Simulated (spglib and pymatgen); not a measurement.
The cell below is in an arbitrary setting: basis, origin, orientation and order of atoms are not standard.

```
CELL_PARAMETERS angstrom
      5.91819     9.19799    -2.45284
      5.59398    12.51162     9.19081
      3.55524    -1.65427     2.37466
ATOMIC_POSITIONS crystal
  Ni 0.85336 0.54808 0.91090
  Ni 0.40576 0.39198 0.06700
  Ni 0.16556 0.78828 0.67070
  Ni 0.61316 0.94438 0.51460
  Sn 0.12296 0.74508 0.21390
  Sn 0.27676 0.47778 0.48120
  Sn 0.70606 0.18698 0.27200
  Sn 0.27526 0.88358 0.57540
  Sn 0.83586 0.95238 0.50660
  Sn 0.61466 0.77878 0.68020
  Sn 0.74366 0.45278 0.00620
  Sn 0.74216 0.85858 0.10040
  Sn 0.31286 0.14938 0.30960
  Sn 0.89596 0.59128 0.36770
  Sn 0.00946 0.16818 0.29080
  Sn 0.18306 0.38398 0.07500
  Sn 0.40426 0.55758 0.90140
  Yb 0.50946 0.66818 0.29080
  Yb 0.50946 0.16818 0.79080
  Yb 0.01876 0.32988 0.62910
  Yb 0.00016 0.00648 0.95250
  Yb 0.00946 0.66818 0.79080
  Yb 0.34216 0.99718 0.96180
  Yb 0.67676 0.33918 0.61980
```

Task: Find the space group, the conventional cell and the occupied Wyckoff positions.

Result: Tetragonal, point group 4/m, Pearson symbol tP24; the primitive cell holds 24 atoms. Sites, in one of the equivalent choices of origin:

Space group P4/m (No. 83); a = b = 11.209 Å, c = 4.584 Å, α = β = γ = 90.00°

```json
[
 {"atom": "Yb", "site": "1a", "symmetry": "4/m..", "x": "0.0000", "y": "0.0000", "z": "0.0000"},
 {"atom": "Yb", "site": "4k", "symmetry": "m..", "x": "0.3290", "y": "0.3383", "z": "0.5000"},
 {"atom": "Yb", "site": "2f", "symmetry": "2/m..", "x": "0.0000", "y": "0.5000", "z": "0.5000"},
 {"atom": "Ni", "site": "4j", "symmetry": "m..", "x": "0.2762", "y": "0.1201", "z": "0.0000"},
 {"atom": "Sn", "site": "4j", "symmetry": "m..", "x": "0.1106", "y": "0.2842", "z": "0.0000"},
 {"atom": "Sn", "site": "4k", "symmetry": "m..", "x": "0.1904", "y": "0.0769", "z": "0.5000"},
 {"atom": "Sn", "site": "4j", "symmetry": "m..", "x": "0.4812", "y": "0.2154", "z": "0.0000"},
 {"atom": "Sn", "site": "1c", "symmetry": "4/m..", "x": "0.5000", "y": "0.5000", "z": "0.0000"}
]
```

Structure: Materials Project mp-1191537, relaxed with DFT. (spglib and pymatgen; tolerance 0.01 Å.)
